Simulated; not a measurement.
Band structure of Al2Te3 (P1, 5 atoms in the cell).

```
Al2Te3
1.0
    1.89357     1.09325     8.79013
   -1.89357     1.09325     8.79013
    0.00000    -2.18651     8.79013
Al Te
2 3
Direct
  0.40315   0.40330   0.39000
  0.60042   0.60408   0.59836
  0.00192   0.99619   0.00265
  0.20500   0.20564   0.21342
  0.78950   0.79079   0.79557
```

Method: LDA (PW92) with spin-orbit coupling, default PAW files made with PBE (plane waves).

Settings: basis.ecutwfc = 420 eV; kpoints.mp_grid.grid = 6 6 6; hamiltonian.xc = lda; hamiltonian.pseudopotentials = {kind: paw} (the program's default PAW files); magnetization.noncollinear = true; magnetization.spin_orbit = true; scf.occupations.method = fermi_dirac; scf.occupations.width = 0.1 eV; kpoints.band_path.path = [[0.0, 0.0, 0.0], [0.5, 0.0, 0.0], [0.5, 0.17697907, -0.17697907]]; kpoints.band_path.npoints = 10.

The starting cell was generated: these elements placed on a structure prototype, without a prior relaxation; it need not be a known phase or ordering of this composition. Its atoms were displaced at random. The run gives no clean gap (levels at the Fermi energy touch, overlap or are partly filled at this smearing), which alone does not show that the compound is a metal.

Levels in eV from the Fermi level, bands 51 to 58:
```
point     51     52     53     54     55     56    57    58
-----  -----  -----  -----  -----  -----  -----  ----  ----
Γ       0.17   0.17   0.59   0.59   2.08   2.08  2.84  2.84
L      -2.03  -2.03  -1.34  -1.34  -0.54  -0.54  2.14  2.14
B1     -1.79  -1.79  -1.26  -1.26   0.34   0.34  1.39  1.39
```

Bands cross the Fermi level along this path, so the cell is metallic at this level.

The net moment of the cell came out as 0.00 μB.

Keys are those of the program.
